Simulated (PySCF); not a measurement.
C2H5S, SMILES C(S)[CH2], multiplicity 2. Atoms are numbered in the order given.

```xyz
8

C     -1.5692     0.5390     0.3357
C     -0.5217    -0.4593     0.5567
S      1.0051    -0.0967    -0.4754
H     -1.6224     1.4228     0.9565
H     -2.1552     0.5205    -0.5723
H     -0.8078    -1.4529     0.2108
H     -0.2060    -0.5288     1.5952
H      1.2559     1.1082     0.0621
```
Charge 0, spin multiplicity 2.

Geometry optimised at B3LYP-D3(BJ)/def2-TZVP. The isomer is the one that the SMILES or the coordinates give; other isomers of the formula were not compared. One conformer was computed; it need not be the lowest.

Computed with PBE0/pcH-1 (PySCF).

Unrestricted Kohn–Sham, ⟨S²⟩ = 0.756. Hyperfine tensors hold the contact and dipolar terms, without spin-orbit corrections.

### Question
Estimate the hyperfine couplings. (The exact figures need the calculation; the answer reports its results.)

### Answer

| nucleus | A(iso) (MHz) | A(iso) (G) | dipolar principal values (MHz) |
|---|---|---|---|
| 13C no. 1 | 94.0 | 33.5 | -77.3, -76.4, 153.7 |
| 13C no. 2 | -31.8 | -11.4 | -5.3, 0.8, 4.6 |
| 33S no. 3 | 20.2 | 7.2 | -18.1, -16.3, 34.3 |
| 1H no. 4 | -65.8 | -23.5 | -37.1, -0.5, 37.7 |
| 1H no. 5 | -64.8 | -23.1 | -36.7, -1.0, 37.7 |
| 1H no. 6 | 40.9 | 14.6 | -5.3, -3.4, 8.7 |
| 1H no. 7 | 13.7 | 4.9 | -5.3, -3.5, 8.8 |
| 1H no. 8 | -5.5 | -2.0 | -6.5, -0.6, 7.0 |

### Question
And the g tensor (effective nuclear charges for spin-orbit coupling, GIAO)? (An estimate is asked for; the answer gives what the named calculation found.)

### Answer
principal values 1.9999, 2.0018, 2.0032; isotropic 2.0017.
